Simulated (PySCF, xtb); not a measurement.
B(CF3)(H)(Me) (C2H4BF3), SMILES CBC(F)(F)F.

GFN2-xTB (xtb) at its own geometry gives an orbital gap of 3.92 eV and a dipole moment of 3.83 D.

The structure is a stationary point at r2SCAN-D4/def2-SVP. This is a generated structure with no PubChem entry under its InChIKey; it may be hypothetical.

Task: What does PBE/def2-TZVP (PySCF) give? (An estimate is asked for; the answer gives what the named calculation found.)

Result: gap 4.97 eV (levels -7.95 and -2.98 eV), dipole 2.39 D.
